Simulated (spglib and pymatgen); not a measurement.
Simulated powder pattern, Co Kα, λ = 1.79026 Å (kinematic, ideal powder, no thermal factors, no anomalous dispersion; the 14 strongest lines at most, above 1 %, up to 2θ = 90°):

```csv
2θ (°),I/Imax (%)
15.74,2.2
36.87,4.5
40.32,20
45.58,46
48.51,100
53.13,23
56.64,5.2
60.00,1.6
63.26,2.8
68.75,7.0
74.79,5.8
80.65,7.3
84.27,41
86.42,9.6
```

Which structure gives this pattern?
A) GdMoC2, Pnma (No. 62), a = 5.7275 Å, b = 3.4434 Å, c = 10.8195 Å, α = β = γ = 90.00°
B) Ge3Mo5C, P6₃/mcm (No. 193), a = b = 7.4697 Å, c = 5.3412 Å, α = β = 90.00°, γ = 120.00°
C) Re2Mo3C, P4₁32 (No. 213), a = b = c = 6.9484 Å, α = β = γ = 90.00°
D) Mn3Mo3C, Fd-3m, origin choice 1 (No. 227), a = b = c = 11.3220 Å, α = β = γ = 90.00°

D, Mn3Mo3C, Fd-3m, origin choice 1 (No. 227), a = b = c = 11.3220 Å, α = β = γ = 90.00°

Other candidates: Re2Mo3C, DFT-relaxed, Materials Project mp-1190846; GdMoC2, DFT-relaxed, Materials Project mp-1106263; Ge3Mo5C, DFT-relaxed, Materials Project mp-18021.

The structure is the DFT-relaxed one (GGA, GGA+U or r2SCAN) of Materials Project entry mp-15812. (spglib and pymatgen; tolerance 0.01 Å.)
